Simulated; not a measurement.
Worked example: self-consistent single point of a (100) slab of MgF2 (cut from a parent of space group no. 136; 12 atoms in the cell) in the unnamed code.

Level of theory: PBE (plane waves, PAW; the unnamed code).

```yaml
crystal:
  lattice:
    - [4.59690, 0.00000, 0.00000]
    - [0.00000, 3.03475, 0.00000]
    - [0.00000, 0.00000, 22.70661]
  atoms:
    - { symbol: Mg, position: [0.00000, 0.00000, 0.44939] }
    - { symbol: Mg, position: [0.50000, 0.50000, 0.34816] }
    - { symbol: F, position: [0.30300, 0.00000, 0.30828] }
    - { symbol: F, position: [0.19700, 0.50000, 0.40951] }
    - { symbol: F, position: [0.80300, 0.50000, 0.48927] }
    - { symbol: F, position: [0.69700, 0.00000, 0.38804] }
    - { symbol: Mg, position: [0.00000, 0.00000, 0.65184] }
    - { symbol: Mg, position: [0.50000, 0.50000, 0.55061] }
    - { symbol: F, position: [0.30300, 0.00000, 0.51073] }
    - { symbol: F, position: [0.19700, 0.50000, 0.61196] }
    - { symbol: F, position: [0.80300, 0.50000, 0.69172] }
    - { symbol: F, position: [0.69700, 0.00000, 0.59049] }
```

Reference input (self-consistent single point, DFT, PBE, plane waves, default PAW files): basis.ecutwfc = 420 eV; kpoints.mp_grid.grid = 3 5 1; hamiltonian.xc = pbe; hamiltonian.pseudopotentials = {kind: paw} (the program's default PAW files); scf.occupations.method = fermi_dirac; scf.occupations.width = 0.05 eV. This run's input differs from it in these lines:

Input for the unnamed code:
```diff
@@ -20,3 +20,3 @@
 basis:
-  ecutwfc: 420.0 eV
+  ecutwfc: 295.0 eV
 kpoints:
```

The program printed (abridged):

```
SCF iter   1: F=—  HF=-14174.423003 eV  |F-HF|=—  |Δ(HF+E_count)|=         —  Δρ=2.21e-2  dr2=3.41e-1  ethr=1.77e-3  ⟨swp⟩=7.0  Hψ=1571  notcnv=0  defer=6
all-band conjugate gradients solve this SCF's bands
preconditioner: auto → Resta (q_TF=auto, 2.236 Å⁻¹)
SCF iter   2: F=—  HF=-14174.345075 eV  |F-HF|=—  |Δ(HF+E_count)|=   7.79e-2  Δρ=7.27e-3  dr2=5.26e-2  ethr=3.55e-4  ⟨swp⟩=2.0  Hψ=647  notcnv=0  defer=29
   [... lines left out ...]
SCF iter   5: F=—  HF=-14174.352411 eV  |F-HF|=—  |Δ(HF+E_count)|=   1.01e-4  Δρ=7.21e-5  dr2=8.03e-6  ethr=4.16e-7  ⟨swp⟩=2.0  Hψ=499  notcnv=0  defer=29
SCF iter   6: F=—  HF=-14174.352749 eV  |F-HF|=—  |Δ(HF+E_count)|=   3.38e-4  Δρ=2.50e-5  dr2=1.20e-6  ethr=8.36e-9  ⟨swp⟩=2.0  Hψ=648  notcnv=0  defer=29
SCF iter   7: F=—  HF=-14174.352749 eV  |F-HF|=—  |Δ(HF+E_count)|=   2.96e-7  Δρ=8.92e-6  dr2=1.49e-7  ethr=1.25e-9  ⟨swp⟩=2.0  Hψ=507  notcnv=0  defer=29
SCF iter   8: F=-14174.352749 eV  HF=-14174.352749 eV  |F-HF|=3.31e-9  |Δ(HF+E_count)|=   5.88e-9  Δρ=2.41e-6  dr2=9.00e-9  ethr=1.04e-10  ⟨swp⟩=18.2  Hψ=1727  notcnv=0
SCF 1 converged in 8 iterations: F = -14174.352749 eV  dr2 = 9.00e-9
Free energy (F): -14174.352749 eV
Internal energy: -14174.352749 eV  (E = F + TS)
E sigma→0 (E₀):  -14174.352749 eV
Fermi energy:    -0.905839 eV
--- Forces (eV/Å), atoms counted from 1 ---
  atom   1  Mg     0.15007151    -0.00000000    -0.03563710
  atom   2  Mg    -1.24122145     0.00000000    -0.45013464
  atom   3  F      0.87597371    -0.00000000     0.18011934
  atom   4  F     -0.03873907     0.00000000     0.14189399
  atom   5  F     -0.03715559     0.00000000    -0.00651989
  atom   6  F      0.29107201    -0.00000000    -0.32488751
  atom   7  Mg    -1.24122145     0.00000000     0.45013464
  atom   8  Mg     0.15007151    -0.00000000     0.03563710
  atom   9  F     -0.03715559     0.00000000     0.00651989
   [... lines left out ...]
  atom  12  F     -0.03873907     0.00000000    -0.14189399
--- Stress (GPa, compression-positive) ---
        0.814575      -0.000000       0.000000
       -0.000000       0.936948       0.000000
        0.000000       0.000000       1.340141
  P = ⅓ Tr σ = 1.0306 GPa (10.306 kbar)
  The stress holds the Pulay correction. Without it, at fixed plane waves, as pw.x and ABINIT print it: P = -18.6026 GPa
```

The run converged in 8 iterations. Against the reference run the free energy goes up by 522 meV/atom, the largest force moves little (1.318 to 1.320 eV/Å) and the gap on the mesh hardly changes (6.061 to 6.057 eV).

The starting cell has typed, rounded lattice constants, without a prior relaxation at this level. The slab is cut from that crystal, and its faces are unrelaxed. Its lattice was rescaled by up to half a per cent. Spin polarisation is off, though cut faces can carry moments; a gap of a slab can lie between surface states. Forces in this geometry exceed 1 eV/Å. The cutoff lies below the one recommended for these files.
